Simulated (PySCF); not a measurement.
Isomers of C2H2O2. Isolated molecules, 0 K electronic values unless said otherwise. One relaxed conformer stands for each flexible species; it need not be the lowest. Strings in code marks are SMILES.

The HOMO–LUMO gap from two functionals at the same geometries (r2SCAN-D4/def2-TZVP), both in PySCF: PBE-D3(BJ)/def2-TZVP and r2SCAN-D4/def2-TZVP. 

```json
[
 {"species": "`C1C(=O)O1`", "PBE-D3(BJ)/def2-TZVP (eV)": "5.46", "r2SCAN-D4/def2-TZVP (eV)": "6.05"},
 {"species": "`C(=CO)=O`", "PBE-D3(BJ)/def2-TZVP (eV)": "2.77", "r2SCAN-D4/def2-TZVP (eV)": "3.24"},
 {"species": "`O=CC=O` (O–C–C–O torsion 180°)", "PBE-D3(BJ)/def2-TZVP (eV)": "1.96", "r2SCAN-D4/def2-TZVP (eV)": "2.40"}
]
```

Over these rows, drawn at random from the members with no instability flagged (it was tested for open shells, ions and some series alone), PBE minus r2SCAN-D4: mean -0.50 eV, from -0.59 eV to -0.43 eV.
